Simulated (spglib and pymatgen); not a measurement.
**HoNiSn in P-62m**

```cif
data_Ho3Ni3Sn3
_chemical_formula_sum 'Ho3 Ni3 Sn3'
_space_group_name_H-M_alt 'P-62m'
_space_group_IT_number 189
_space_group_name_Hall 'P -6 -2'
_cell_length_a 7.21666
_cell_length_b 7.21666
_cell_length_c 3.89116
_cell_angle_alpha 90.000
_cell_angle_beta 90.000
_cell_angle_gamma 120.000
loop_
_atom_site_label
_atom_site_type_symbol
_atom_site_symmetry_multiplicity
_atom_site_Wyckoff_symbol
_atom_site_fract_x
_atom_site_fract_y
_atom_site_fract_z
_atom_site_occupancy
Ho1 Ho 3 g 0.40742 0.40742 0.50000 1
Ni1 Ni 1 b 0.00000 0.00000 0.50000 1
Ni2 Ni 2 c 0.33333 0.66667 0.00000 1
Sn1 Sn 3 f 0.00000 0.25704 0.00000 1
```

**Question.** What layers does a cut along (110) meet, and what is the surface unit cell?

**Answer.** Surface mesh 3.891 Å × 12.500 Å, angle 90.0°, area 48.64 Å². The stacking repeats (up to a lateral shift) every 3.608 Å. Layers (atoms within 0.1 Å grouped), per mesh:

```json
[
 {"layer": "1", "height (Å)": "0.00", "atoms": "Sn2", "gap to next (Å)": "0.83"},
 {"layer": "2", "height (Å)": "0.83", "atoms": "Sn", "gap to next (Å)": "0.38"},
 {"layer": "3", "height (Å)": "1.21", "atoms": "Ho2", "gap to next (Å)": "0.80"},
 {"layer": "4", "height (Å)": "2.01", "atoms": "Ho", "gap to next (Å)": "0.67"},
 {"layer": "5", "height (Å)": "2.68", "atoms": "Ni3", "gap to next (Å)": "0.93"}
]
```

Structure: Materials Project mp-1079003, relaxed with DFT. Worked out with spglib and pymatgen to 0.01 Å.
